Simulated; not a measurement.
# Preparing Li2NbOF5 (Cm) as a host crystal

Aim: the runs on the perfect crystal Li2NbOF5 (Cm) that a defect calculation needs first.

Calculated with an electronic-structure code; plane-wave PAW DFT, PBEsol; relaxation of the host's cell and atoms; PAW set soft_1, in the first sound run; inputs show where later runs differ.

### 1. The starting structure

The structure is monoclinic, space group Cm (No. 8). The conventional cell has a = 5.041 Å, b = 8.714 Å, c = 4.652 Å, α = 90.00°, β = 90.70°, γ = 90.00°. Li has 5 F at 2.00 to 2.13 Å and 1 O at 2.07 Å nearest. Nearest to Nb lie 1 O at 1.78 Å and 5 F at 2.00 to 2.15 Å. Nearest to O lie 1 Nb at 1.78 Å and 2 Li at 2.07 Å. Nearest to F lie 2 Li at 2.00 Å and 1 Nb at 2.15 Å. F has 1 Nb at 2.00 Å and 2 Li at 2.08 to 2.13 Å nearest. F has 1 Nb at 2.00 Å and 2 Li at 2.06 to 2.10 Å nearest. Farther neighbours and most contacts between anions are not listed.

### 2. Host cell relaxation

Cell and atoms are relaxed together, until forces and stress fall under their thresholds.

Contents of cell/input.yaml:

```yaml
crystal:
  lattice:
    - [2.520435, -4.3568, 0.0]
    - [2.520435, 4.3568, 0.0]
    - [-0.057084, 0.0, 4.651158]
  atoms:
    - { symbol: Li, position: [0.342151, 0.66413, 0.503488] }
    - { symbol: Li, position: [0.66413, 0.342151, 0.503488] }
    - { symbol: Nb, position: [0.024778, 0.024778, 0.018489] }
    - { symbol: O, position: [0.311577, 0.311577, 0.246515] }
    - { symbol: F, position: [0.677604, 0.677604, 0.745278] }
    - { symbol: F, position: [0.674479, 0.996627, 0.244049] }
    - { symbol: F, position: [0.992797, 0.315834, 0.747326] }
    - { symbol: F, position: [0.315834, 0.992797, 0.747326] }
    - { symbol: F, position: [0.996627, 0.674479, 0.244049] }
basis:
  ecutwfc: 420
  xc_grid: 2
hamiltonian:
  xc: pbesol
  pseudopotentials: { kind: paw, paw: { folder: soft_1 }, xc_functional: pbe }
kpoints:
  mp_grid: { grid: [7, 7, 6] }
scf:
  occupations: { method: fixed }
  max_iter: 100
relax:
  f_tol: 0.005
  max_steps: 60
  cell: {}
output:
  forces: true
  stress: true
checkpoint:
  write: "../cell.run"
  compress: false
  write_wavefunctions: false
  write_every: 100000
```

Command:

```console
dft run input.yaml --threads 4 --pin off --max-ram 7536MiB --backend cpu --events-out ev --progress --plain --runs-dir out
```

Numbers of over 12 decimals in the logs are rounded to 6 here.

Log:

```text
[... repeated set-up lines and file paths are left out, and long positions are rounded to six places ...]
Engine: dft, aarch64-unknown-linux-gnu
Pseudopotentials: kind: paw
Pseudopotential: Li, paw, valence charge 3, recommended cutoff 420 eV (normal), soft_1/Li.paw
Pseudopotential: Nb, paw, valence charge 13, recommended cutoff 420 eV (normal), soft_1/Nb.paw
Pseudopotential: O, paw, valence charge 6, recommended cutoff 420 eV (normal), soft_1/O.paw
Pseudopotential: F, paw, valence charge 7, recommended cutoff 420 eV (normal), soft_1/F.paw
Functional definition: PBEsol
  exchange = pbesol_x
  correlation = pbesol_c
Crystal: 9 atoms, lattice volume = 102.149 Å³
Basis set: ecut = 420 eV, 2053 PW (Γ), exchange–correlation on 72×72×64 points (8 copies of the dense FFT grid, shifted against one another)
Bands: 39, of which v1, the nominal top of the filled ones, is band 30 counted from 1 (29 counted from 0)
Symmetry: 2 space group operations
Space group: Cm (ITA 8), of the structure as read, at distance tolerance 4.7e-5 Å
k-points: 88 of 294 (time reversal used)
Non-local potential: Li, projectors of the file, l = 0: 3, l = 1: 2, l = 2: 1
Non-local potential: Nb, projectors of the file, l = 0: 3, l = 1: 2, l = 2: 2, l = 3: 1
Non-local potential: O, projectors of the file, l = 0: 2, l = 1: 2, l = 2: 1
Non-local potential: F, projectors of the file, l = 0: 2, l = 1: 2, l = 2: 1
PAW form: soft (Blöchl's): semilocal exchange-correlation on the pseudo side does not see the compensation charge
PAW frozen core: Nb, regenerated for the run's functional, and the local potential with it (the file was generated under x = pbe(κ = 0.804, μ = 0.219515), c = pbe(β = 0.066725))
PAW frozen core: O, regenerated for the run's functional, and the local potential with it (the file was generated under x = pbe(κ = 0.804, μ = 0.219515), c = pbe(β = 0.066725))
PAW frozen core: F, regenerated for the run's functional, and the local potential with it (the file was generated under x = pbe(κ = 0.804, μ = 0.219515), c = pbe(β = 0.066725))
PAW one-centre angular grid: Li, 110 points (default); XC on 64 Gauss nodes
PAW one-centre angular grid: Nb, 590 points (default); XC on 64 Gauss nodes
PAW one-centre angular grid: O, 110 points (default); XC on 64 Gauss nodes
PAW one-centre angular grid: F, 110 points (default); XC on 64 Gauss nodes
Initial density: superposition of atomic densities (chi_scale 0.1, normalization cell, long waves kept (reshape's long-wave potential 0.04 eV rms))
Initial wavefunctions: pseudopotential atomic-orbital guess
Functional: x = pbesol(κ = 0.804, μ = 0.123457), c = pbesol(β = 0.046)
SCF iter   1: F=—  HF=-9478.408545 eV  |F-HF|=—  |Δ(HF+E_count)|=         —  Δρ=1.20e-1  dr2=1.57e1  ethr=3.10e-3  ⟨swp⟩=4.0  Hψ=12068  notcnv=0  defer=528
preconditioner: auto → Resta (q_TF=auto, 2.497 Å⁻¹)  ε∞=4.2  [insulator: Δε(μ)=3.370 eV  Ē_g=14.228 eV  n_scr=26 (ndim 8)  ℏωp=25.5 eV  f_vac=0.003  ε∞_Penn≈4.2]
SCF iter   2: F=—  HF=-9475.413156 eV  |F-HF|=—  |Δ(HF+E_count)|=    3.00e0  Δρ=6.18e-2  dr2=2.10e0  ethr=3.10e-3  ⟨swp⟩=3.0  Hψ=7059  notcnv=0  defer=528
SCF iter   3: F=—  HF=-9475.098631 eV  |F-HF|=—  |Δ(HF+E_count)|=   3.15e-1  Δρ=2.26e-2  dr2=6.50e-1  ethr=3.10e-3  ⟨swp⟩=2.4  Hψ=5988  notcnv=0  defer=438
automatic band count: iteration 3 solves 38 bands in place of 39: the levels show a gap, and the empty bands left out lie too high to hold charge; the band table lists the bands solved (type scf.n_extra_bands for more)
SCF iter   4: F=—  HF=-9475.087272 eV  |F-HF|=—  |Δ(HF+E_count)|=   1.14e-2  Δρ=2.46e-2  dr2=6.52e-1  ethr=1.08e-3  ⟨swp⟩=3.2  Hψ=5417  notcnv=0  defer=431
automatic band count: iteration 4 solves 37 bands in place of 38: the levels show a gap, and the empty bands left out lie too high to hold charge; the band table lists the bands solved (type scf.n_extra_bands for more)
SCF iter   5: F=—  HF=-9474.975712 eV  |F-HF|=—  |Δ(HF+E_count)|=   1.12e-1  Δρ=4.62e-3  dr2=2.56e-2  ethr=1.08e-3  ⟨swp⟩=2.0  Hψ=4112  notcnv=0  defer=352
SCF iter   6: F=—  HF=-9474.975579 eV  |F-HF|=—  |Δ(HF+E_count)|=   1.33e-4  Δρ=1.41e-3  dr2=2.10e-3  ethr=4.26e-5  ⟨swp⟩=2.9  Hψ=5479  notcnv=0  defer=352
automatic band count: iteration 6 solves 36 bands in place of 37: the levels show a gap, and the empty bands left out lie too high to hold charge; the band table lists the bands solved (type scf.n_extra_bands for more)
SCF iter   7: F=—  HF=-9474.976960 eV  |F-HF|=—  |Δ(HF+E_count)|=   1.38e-3  Δρ=4.85e-4  dr2=2.59e-4  ethr=3.50e-6  ⟨swp⟩=2.0  Hψ=5831  notcnv=0  defer=352
SCF iter   8: F=—  HF=-9474.977010 eV  |F-HF|=—  |Δ(HF+E_count)|=   4.94e-5  Δρ=3.56e-4  dr2=7.71e-5  ethr=4.31e-7  ⟨swp⟩=2.0  Hψ=4874  notcnv=0  defer=158
SCF iter   9: F=—  HF=-9474.976964 eV  |F-HF|=—  |Δ(HF+E_count)|=   4.56e-5  Δρ=5.36e-5  dr2=3.52e-6  ethr=1.28e-7  ⟨swp⟩=2.0  Hψ=4858  notcnv=0  defer=54
SCF iter  10: F=—  HF=-9474.976966 eV  |F-HF|=—  |Δ(HF+E_count)|=   2.58e-6  Δρ=1.48e-5  dr2=1.63e-7  ethr=5.87e-9  ⟨swp⟩=2.0  Hψ=4644  notcnv=0  defer=54
SCF iter  11: F=—  HF=-9474.976967 eV  |F-HF|=—  |Δ(HF+E_count)|=   1.17e-7  Δρ=1.47e-5  dr2=1.34e-7  ethr=1.67e-10  ⟨swp⟩=4.0  Hψ=10712  notcnv=0
SCF iter  12: F=-9474.976967 eV  HF=-9474.976967 eV  |F-HF|=3.49e-9  |Δ(HF+E_count)|=   2.53e-8  Δρ=3.00e-6  dr2=6.34e-9  ethr=1.67e-10  ⟨swp⟩=2.2  Hψ=11384  notcnv=0
SCF 1 converged in 12 iterations: F = -9474.976967 eV  dr2 = 6.34e-9
  greatest PAW one-centre occupation: 1.000 electrons in one spin orbital (limit 2), on the Li atom at site 1 (counted from 0), in its partial waves of l = 0
relax step   1: F+E_penalty+E_count = -9474.97696658 eV  Δ(F+E_penalty+E_count) = +0.000e0 eV  max|allowed force component| = 1.315e0 eV/Å  Δτ_max = 0.0000 Å  P = -7.052 GPa  Ω = 102.149 Å³  (12 SCF iters, dr2 threshold 1.00e-7 eV, accepted)
[... the SCF cycles and remarks between the steps are left out from here to the last step ...]
relax step   2: F+E_penalty+E_count = -9475.11926184 eV  Δ(F+E_penalty+E_count) = -1.423e-1 eV  max|allowed force component| = 1.287e-1 eV/Å  Δτ_max = 0.0296 Å  P = -0.499 GPa  Ω = 98.749 Å³  energy of the carried Pulay correction = +9.307e-3 eV  (7 SCF iters, dr2 threshold 9.00e-7 eV, accepted)
relax step   3: F+E_penalty+E_count = -9475.12482984 eV  Δ(F+E_penalty+E_count) = -5.568e-3 eV  max|allowed force component| = 8.223e-2 eV/Å  Δτ_max = 0.0075 Å  P = -0.193 GPa  Ω = 98.172 Å³  energy of the carried Pulay correction = +1.092e-2 eV  (6 SCF iters, dr2 threshold 9.00e-7 eV, accepted)
relax step   4: F+E_penalty+E_count = -9475.12960373 eV  Δ(F+E_penalty+E_count) = -4.774e-3 eV  max|allowed force component| = 2.693e-2 eV/Å  Δτ_max = 0.0118 Å  P = +0.082 GPa  Ω = 97.465 Å³  energy of the carried Pulay correction = +1.290e-2 eV  (6 SCF iters, dr2 threshold 4.23e-7 eV, accepted)
relax step   5: F+E_penalty+E_count = -9475.12894114 eV  Δ(F+E_penalty+E_count) = +6.626e-4 eV  max|allowed force component| = 6.985e-2 eV/Å  Δτ_max = 0.0138 Å  P = -0.046 GPa  Ω = 97.855 Å³  energy of the carried Pulay correction = +1.181e-2 eV  (8 SCF iters, dr2 threshold 4.53e-8 eV, accepted)
relax step   6: F+E_penalty+E_count = -9475.12939819 eV  Δ(F+E_penalty+E_count) = -4.570e-4 eV  max|allowed force component| = 2.913e-2 eV/Å  Δτ_max = 0.0058 Å  P = +0.005 GPa  Ω = 97.736 Å³  energy of the carried Pulay correction = +1.214e-2 eV  (6 SCF iters, dr2 threshold 3.05e-7 eV, accepted)
relax step   7: F+E_penalty+E_count = -9475.12942416 eV  Δ(F+E_penalty+E_count) = -2.597e-5 eV  max|allowed force component| = 1.520e-3 eV/Å  Δτ_max = 0.0026 Å  P = -0.001 GPa  Ω = 97.738 Å³  energy of the carried Pulay correction = +1.214e-2 eV  (5 SCF iters, dr2 threshold 5.30e-8 eV, accepted)
relax step   8: F+E_penalty+E_count = -9475.12044725 eV  Δ(F+E_penalty+E_count) = +8.977e-3 eV  max|allowed force component| = 2.112e-3 eV/Å  Δτ_max = 0.0000 Å  P = -0.211 GPa  Ω = 97.738 Å³  stress off target by 2.36e-1 GPa  SCF on the basis re-selected at this cell (its energy is not comparable with the rows above)  (8 SCF iters)
relax step   9: F+E_penalty+E_count = -9475.12163023 eV  Δ(F+E_penalty+E_count) = -1.183e-3 eV  max|allowed force component| = 7.524e-3 eV/Å  Δτ_max = 0.0020 Å  P = +0.037 GPa  Ω = 97.390 Å³  energy of the carried Pulay correction = +9.671e-4 eV  (6 SCF iters, dr2 threshold 1.39e-7 eV, accepted)
relax step  10: F+E_penalty+E_count = -9475.12163991 eV  Δ(F+E_penalty+E_count) = -9.679e-6 eV  max|allowed force component| = 4.677e-3 eV/Å  Δτ_max = 0.0007 Å  P = -0.010 GPa  Ω = 97.389 Å³  energy of the carried Pulay correction = +9.673e-4 eV  (5 SCF iters, dr2 threshold 9.64e-9 eV, accepted)
iter 1 solved again at ethr=2.04e-7 eV; its pass at ethr=3.10e-3 eV (dr2=1.22e-4 eV) is discarded
SCF iter   1: F=—  HF=-9475.120682 eV  |F-HF|=—  |Δ(HF+E_count)|=         —  Δρ=3.26e-5  dr2=1.56e-7  ethr=2.04e-7  ⟨swp⟩=2.9  Hψ=20070  notcnv=0  defer=616
SCF iter   2: F=—  HF=-9475.120657 eV  |F-HF|=—  |Δ(HF+E_count)|=   2.50e-5  Δρ=1.44e-5  dr2=4.51e-8  ethr=2.60e-10  ⟨swp⟩=2.1  Hψ=5522  notcnv=0  defer=504
SCF iter   3: F=—  HF=-9475.120657 eV  |F-HF|=—  |Δ(HF+E_count)|=   2.83e-8  Δρ=6.60e-6  dr2=1.01e-8  ethr=7.52e-11  ⟨swp⟩=2.1  Hψ=4466  notcnv=0  defer=504
SCF iter   4: F=—  HF=-9475.120657 eV  |F-HF|=—  |Δ(HF+E_count)|=   7.10e-9  Δρ=2.44e-6  dr2=4.38e-9  ethr=1.68e-11  ⟨swp⟩=2.0  Hψ=4837  notcnv=0  defer=504
SCF iter   5: F=—  HF=-9475.120657 eV  |F-HF|=—  |Δ(HF+E_count)|=  6.06e-10  Δρ=3.60e-7  dr2=1.75e-10  ethr=7.30e-12  ⟨swp⟩=2.0  Hψ=4837  notcnv=0  defer=504
SCF iter   6: F=-9475.120657 eV  HF=-9475.120657 eV  |F-HF|=9.09e-12  |Δ(HF+E_count)|=  9.09e-12  Δρ=1.20e-7  dr2=2.10e-11  ethr=1.00e-12  ⟨swp⟩=4.0  Hψ=10605  notcnv=0
SCF 11 converged in 6 iterations: F = -9475.120657 eV  dr2 = 2.10e-11
relax step  11: F+E_penalty+E_count = -9475.12065720 eV  Δ(F+E_penalty+E_count) = +9.827e-4 eV  max|allowed force component| = 4.706e-3 eV/Å  Δτ_max = 0.0000 Å  P = -0.022 GPa  Ω = 97.389 Å³  stress off target by 2.58e-2 GPa  SCF on the basis re-selected at this cell (its energy is not comparable with the rows above)  (6 SCF iters)
basis re-selected at this cell: Δ(F+E_penalty+E_count) = +9.827e-4 eV, ΔP = -0.012 GPa vs the last step (what re-selecting the basis moved, of the pressure what is left beyond the Pulay correction that the steps carried, after the strain that the cell walked [...]
SCF converged after 6 iterations
Free energy (F): -9475.120657 eV
Harris-Foulkes:  -9475.120657 eV  (|F-HF|=9.09e-12)
Internal energy: -9475.120657 eV  (E = F + TS)
E sigma→0 (E₀):  -9475.120657 eV
Fermi energy:    2.987163 eV
--- Per-component energies (eV) ---
  E_band       = -589.096813
  E_kinetic    = 1558.873785
  E_local      = -4611.851370  (includes V_loc(G=0)·N_el)
  E_nonlocal   = 541.835044
  E_hartree    = 1640.142991
  E_xc         = -632.214962
  E_vxc        = -802.909251  (∫ρ·V_xc dr)
  E_paw        = -4216.747700  (= ΣΔE_a)
  E_vpaw       = -555.335737  (= ΣTr[D̂ρ^β])
  E_aug_tail   = 0.004765  (compensation charges beyond the density's cutoff)
  E_ewald      = -3755.599420
  E_core_change = 0.436211  (= ΣΔE_core)
  E_smearing   = -0.000000  (= −TS)
  E_closure    = -0.000000  (closes the sum)
  Σ components = -9475.120657   (vs F -9475.120657, Δ=0.00e0)
--- Forces (eV/Å), atoms counted from 1 ---
  atom   1  Li     0.00003283     0.00022823     0.00063054
  atom   2  Li     0.00003283    -0.00022823     0.00063054
  atom   3  Nb     0.00318604    -0.00000000     0.00075810
  atom   4  O     -0.00470621    -0.00000000    -0.00338990
  atom   5  F      0.00068003     0.00000000     0.00057670
  atom   6  F      0.00084671    -0.00105123    -0.00095295
  atom   7  F     -0.00046104    -0.00148168     0.00135077
  atom   8  F     -0.00046104     0.00148168     0.00135077
  atom   9  F      0.00084671     0.00105123    -0.00095295
  max |Σ_I F_I| component: 3.13e-6 eV/Å
--- Stress (GPa, compression-positive) ---
       -0.024528      -0.000000      -0.002488
       -0.000000      -0.021476      -0.000000
       -0.002485      -0.000000      -0.021050
  P = ⅓ Tr σ = -0.0224 GPa (-0.224 kbar)
--- Relaxed structure (9 steps of the walk, 9 accepted, 2 SCFs on fresh bases) ---
  F+E_penalty+E_count = -9475.12065720 eV   max|allowed force component| = 4.706e-3 eV/Å   (the final SCF, on the basis selected at the relaxed cell)
  cell:  # Å, volume = 97.3894 Å³
    - [2.489976, -4.294649, -0.00622211]
    - [2.489976, 4.294649, -0.00622211]
    - [-0.067876, 0.0, 4.553812]
  atoms:
    - { symbol: Li, position: [0.348375, 0.665037, 0.506528] }
    - { symbol: Li, position: [0.665037, 0.348375, 0.506528] }
    - { symbol: Nb, position: [0.025027, 0.025027, 0.020060] }
    - { symbol: O, position: [0.310592, 0.310592, 0.248510] }
    - { symbol: F, position: [0.680744, 0.680744, 0.743777] }
    - { symbol: F, position: [0.674667, 0.995124, 0.240388] }
    - { symbol: F, position: [0.990048, 0.310364, 0.746914] }
    - { symbol: F, position: [0.310364, 0.990048, 0.746914] }
    - { symbol: F, position: [0.995124, 0.674667, 0.240388] }
```

Run time: 75 s. Hardware: 4 threads of Arm Neoverse V1, shared host; peak memory 0.58 GiB.

Relaxation path:

| step | energy less that of the first step (eV) | largest force component (eV/Å) | pressure (GPa) | volume (Å³) |
| --- | --- | --- | --- | --- |
| 1 | 0.0000 | 1.3153 | -7.05 | 102.15 |
| 2 | -0.1423 | 0.1287 | -0.50 | 98.75 |
| 3 | -0.1479 | 0.0822 | -0.19 | 98.17 |
| 4 | -0.1526 | 0.0269 | 0.08 | 97.47 |
| 5 | -0.1520 | 0.0699 | -0.05 | 97.85 |
| 6 | -0.1524 | 0.0291 | 0.00 | 97.74 |
| 7 | -0.1525 | 0.0015 | 0.00 | 97.74 |
| 8 | -0.1435 | 0.0021 | -0.21 | 97.74 |
| 9 | -0.1447 | 0.0075 | 0.04 | 97.39 |
| 10 | -0.1447 | 0.0047 | -0.01 | 97.39 |
| 11* | -0.1437 | 0.0047 | -0.02 | 97.39 |

Relaxation steps marked * repeat the geometry before them on a plane-wave basis chosen anew for their cell, so energy and pressure can jump there. The log counts 2 steps on a newly chosen plane-wave basis, not all of them marked here; energy and pressure can jump at such steps.

The run keeps the 2 symmetry operations that it works with, so distortions that break them were not tested.

```
     cell as run  before   after  change
           a (Å)   5.033   4.964  -1.4 %
           b (Å)   5.033   4.964  -1.4 %
           c (Å)   4.652   4.554  -2.1 %
           α (°)   90.35   90.50  +0.2 %
           β (°)   90.35   90.50  +0.2 %
           γ (°)  119.90  119.79  -0.1 %
volume (Å³/atom)   11.35   10.82  -4.7 %
```

The atoms that moved most (Å, as changes of fractional coordinates times the final cell):

```csv
atom,dx,dy,dz,length
Li1,0.018,-0.023,0.014,0.032
Li2,0.018,0.023,0.014,0.032
F7,-0.020,-0.012,-0.002,0.024
F8,-0.020,0.012,-0.002,0.024
F6,-0.003,-0.007,-0.017,0.018
F9,-0.003,0.007,-0.017,0.018
F5,0.016,0.000,-0.007,0.017
O4,-0.005,0.000,0.009,0.010
```

Numbers from this step:

* pressure: -0.02235 GPa

The relaxation ends with a largest force component of 0.0047 eV/Å and a pressure of -0.02 GPa.

### 3. Primitive cell on a dense mesh

A dense mesh gives the host's converged energy, against which the supercell's sampling is tested.

This step: plane-wave PAW DFT, PBEsol; single point of the host's primitive cell on a dense mesh; PAW set soft_1.

Contents of dense/input.yaml:

```yaml
crystal:
  lattice:
    - [2.4899759671, -4.2946492244, -0.006222111]
    - [2.4899759671, 4.2946492244, -0.006222111]
    - [-0.0678763029, 0.0, 4.5538118231]
  atoms:
    - { symbol: Li, position: [0.348375425, 0.6650368706, 0.5065275919] }
    - { symbol: Li, position: [0.6650368706, 0.348375425, 0.5065275919] }
    - { symbol: Nb, position: [0.0250268621, 0.0250268621, 0.0200602552] }
    - { symbol: O, position: [0.3105924817, 0.3105924817, 0.2485101772] }
    - { symbol: F, position: [0.6807439106, 0.6807439106, 0.7437774568] }
    - { symbol: F, position: [0.6746667345, 0.9951235477, 0.2403879698] }
    - { symbol: F, position: [0.9900475852, 0.3103635826, 0.7469144937] }
    - { symbol: F, position: [0.3103635826, 0.9900475852, 0.7469144937] }
    - { symbol: F, position: [0.9951235477, 0.6746667345, 0.2403879698] }
basis:
  ecutwfc: 420
  xc_grid: 2
hamiltonian:
  xc: pbesol
  pseudopotentials: { kind: paw, paw: { folder: soft_1 }, xc_functional: pbe }
kpoints:
  mp_grid: { grid: [7, 7, 6] }
scf:
  occupations: { method: fermi_dirac, width: 0.01 }
  max_iter: 80
```

Log:

```text
[...]
Crystal: 9 atoms, lattice volume = 97.389 Å³
Basis set: ecut = 420 eV, 1907 PW (Γ), exchange–correlation on 72×72×64 points (8 copies of the dense FFT grid, shifted against one another)
Bands: 39, of which v1, the nominal top of the filled ones, is band 30 counted from 1 (29 counted from 0)
Symmetry: 2 space group operations
[...]
k-points: 88 of 294 (time reversal used)
[...]
SCF iter   1: F=—  HF=-9478.706075 eV  |F-HF|=—  |Δ(HF+E_count)|=         —  Δρ=1.23e-1  dr2=1.56e1  ethr=3.10e-3  ⟨swp⟩=6.0  Hψ=14004  notcnv=0
[...]
SCF iter  10: F=-9475.120657 eV  HF=-9475.120657 eV  |F-HF|=3.03e-9  |Δ(HF+E_count)|=   2.92e-8  Δρ=1.60e-6  dr2=3.54e-9  ethr=1.67e-10  ⟨swp⟩=2.0  Hψ=6160  notcnv=0
SCF 1 converged in 10 iterations: F = -9475.120657 eV  dr2 = 3.54e-9
[...]
SCF converged after 10 iterations
Free energy (F): -9475.120657 eV
[...]
Internal energy: -9475.120657 eV  (E = F + TS)
E sigma→0 (E₀):  -9475.120657 eV
Fermi energy:    5.155941 eV
[...]
```

The job ended after 8.2 s (4 threads; peak memory 0.52 GiB).

In the SCF lines HF is the Harris–Foulkes energy and dr2 the Hartree energy of the density residual, in eV; the loop may stop once dr2 is under the threshold and the program's other checks hold. Hψ counts applications of the Hamiltonian.

[end of part 1 of 3]

[Logs are printed without paths, hosts, clocks, repeated set-up lines and the standing remarks that a program may print on its own settings, such as how far it seeks lower states.]

[Hosts, paths, dates, database ids (printed as entryN), source tags and the programs' standing remarks are cut or masked in the printed files.]

[Runs of the host that timed out are not shown.]

[For some hosts the program warned that the k-mesh of the response run may be too coarse for force constants and the static dielectric constant; such warnings are not always shown.]
